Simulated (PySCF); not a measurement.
Gas-phase reaction: 2 Si(NH2)4 + H2 → 2 SiN + 6 NH3

Method: PySCF energies (xtb for GFN2) plus ideal-gas RRHO corrections (1 bar). † marks an energy on the PBE0/def2-TZVP geometry and frequencies; other levels use their own. 6-31G* has spherical d functions here. Open shells (unrestricted): SiN (multiplicity 2); the rest are closed-shell singlets. GFN2 has no spin-polarisation term. B3LYP is the form with VWN-RPA correlation. Si(NH2)4: computed as isolated molecules; such fragments, hydroxides, amides, oligomers or adducts are transient or little studied in the gas. The harmonic model lacks anharmonicity and excited electronic states, which grow with temperature; levels with a mode under 35 cm⁻¹ are left out. Internal rotation in Si(NH2)4 is treated as a harmonic vibration of one conformer, which makes the entropy rough.

ΔH° and ΔS° at 298 K: B3LYP/6-31G* 1327 kJ, 788 J/K; B3LYP/def2-TZVP† 1352 kJ, 785 J/K; BLYP/def2-TZVP† 1230 kJ, 785 J/K; GFN2-xTB 1166 kJ, 747 J/K; M06-2X/def2-TZVP† 1523 kJ, 785 J/K.

Task: With the heat capacities included, give log10 K (1 bar) at 500, 800, 1200, 1800, 2000 K from B3LYP/6-31G*, B3LYP/def2-TZVP†, BLYP/def2-TZVP†, GFN2-xTB, M06-2X/def2-TZVP†.

Result: 
```
T (K)  B3LYP/6-31G*  B3LYP/def2-TZVP†  BLYP/def2-TZVP†  GFN2-xTB  M06-2X/def2-TZVP†
-----  ------------  ----------------  ---------------  --------  -----------------
500           -97.8            -100.6            -87.9     -83.1             -118.4
800           -46.8             -48.6            -40.6     -38.5              -59.7
1200          -19.1             -20.4            -15.0     -14.4              -27.8
1800           -1.3              -2.2              1.4       1.0               -7.1
2000            2.1               1.4              4.6       4.0               -3.1
```
